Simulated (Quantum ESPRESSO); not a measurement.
```yaml
crystal:
  lattice:
    - [2.16598, 1.25053, 8.10065]
    - [-2.16598, 1.25053, 8.10065]
    - [0.00000, -2.50106, 8.10065]
  atoms:
    - { symbol: Cs, position: [0.00000, 0.00000, 0.00000] }
    - { symbol: La, position: [0.50000, 0.50000, 0.50000] }
    - { symbol: S, position: [0.22909, 0.22909, 0.22909] }
    - { symbol: S, position: [0.77091, 0.77091, 0.77091] }
```
Geometry: a computed entry of the Materials Project; it was not checked against measured cells. It is CsLaS2 in R-3m; whether this form has been observed was not checked. Stability against distortions was not tested. The run has no spin polarisation.

A lattice sum over point charges, one formal value an element (Cs +1, La +3, S -2), with no Sternheimer factor, costs far less than a self-consistent run. Taken along the main axis of each site's self-consistent tensor, it gives:

```csv
site,"V along that axis, point charges (a.u.)"
Cs (atom 1),-0.008
La (atom 2),-0.001
"S (atoms 3, 4)",-0.005
```

Question: How do the values of PBE PAW (JTH datasets; density from pw.x of a modified build of Quantum ESPRESSO, gradients reconstructed from it by a script) compare?

Answer: 
| site | Vzz, PAW (a.u.) | PAW over point charges |
|---|---|---|
| Cs | -1.269 | 160 |
| La | 0.761 | – |
| S | 0.050 | -10 |
Along that axis the sign differs on S.  Cores are frozen. Against all-electron runs on small test molecules, this scheme's |Vzz| missed by −3 % on S. Cs, La had no test against all-electron runs. Spin–orbit coupling is left out, a limit on Cs, La.
